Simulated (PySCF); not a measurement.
Gas-phase reaction: 2 SnH₃Cl + SnCl₄ = 3 SnCl₂ + 6 H

Computed with PySCF and rigid-rotor harmonic-oscillator thermochemistry at 1 bar. † marks an energy on the PBE0/def2-TZVP geometry and frequencies; other levels use their own. MP2 and CCSD(T) freeze the core. Open shells (unrestricted): H (multiplicity 2); the rest are closed-shell singlets. Sn: scalar-relativistic def2 core potential, no spin-orbit coupling. SnH₃Cl: computed as isolated molecules; such fragments, hydroxides, amides, oligomers or adducts are transient or little studied in the gas. MP2 isn't extrapolated to the basis-set limit; its ΔH°(298 K) is 1134.9 kJ in def2-SVP and 1119.8 kJ in def2-TZVPP. CCSD(T) isn't extrapolated to the basis-set limit; its ΔH°(298 K) is 1182.3 kJ in def2-SVP and 1217.6 kJ in def2-TZVPP. The harmonic model lacks anharmonicity and excited electronic states, which grow with temperature; levels with a mode under 35 cm⁻¹ are left out. Soft modes under 120 cm⁻¹ make the harmonic entropy rough for SnCl₄, SnCl₂.

ΔH° and ΔS° at 298 K: CCSD(T)/def2-TZVPP† 1218 kJ, 686 J/K; M06-2X/def2-TZVP† 1177 kJ, 686 J/K; MP2/def2-SVP† 1135 kJ, 686 J/K; MP2/def2-TZVPP† 1120 kJ, 686 J/K; PBE/def2-SVP 1076 kJ, 684 J/K.

### Question
With the heat capacities included, give log10 K (1 bar) at 500, 800, 1000, 1800, 2500 K from CCSD(T)/def2-TZVPP†, M06-2X/def2-TZVP†, MP2/def2-SVP†, MP2/def2-TZVPP†, PBE/def2-SVP.

### Answer
```
T (K)  CCSD(T)/def2-TZVPP†  M06-2X/def2-TZVP†  MP2/def2-SVP†  MP2/def2-TZVPP†  PBE/def2-SVP
-----  -------------------  -----------------  -------------  ---------------  ------------
500                  -91.0              -86.8          -82.4            -80.8         -76.4
800                  -42.8              -40.1          -37.4            -36.4         -33.7
1000                 -26.6              -24.5          -22.3            -21.5         -19.4
1800                   2.1                3.3            4.5              4.9           6.0
2500                  12.1               12.9           13.8             14.1          14.8
```
